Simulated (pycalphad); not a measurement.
Computed with pycalphad from the COST 507 light-alloy database (1999), at 1 atm. These are 1990s assessments: newer ones move some temperatures and phases. Diffusion is slow at the low end, where real alloys seldom reach equilibrium.

How does the equilibrium phase assembly of Al-1.486Mn-33.34Fe (wt.%) change on cooling from 1850 K to 500 K?


| T (K) | phases above | phases below |
|---|---|---|
| 1408.3 | LIQUID | AL13FE4 + LIQUID |
| 927.3 | AL13FE4 + LIQUID | AL13FE4 + FCC_A1 |
| 567.5 | AL13FE4 + FCC_A1 | AL13FE4 + AL6MN + FCC_A1 |
Changes were sought between steps of 25 K, so a narrower field can be missed.

Database names, with the compositions (at.%) that they take in these runs: AL13FE4: Al 75 Fe 23 Mn 0; AL6MN: Al 86 Fe 10 Mn 4. FCC_A1 is fcc.
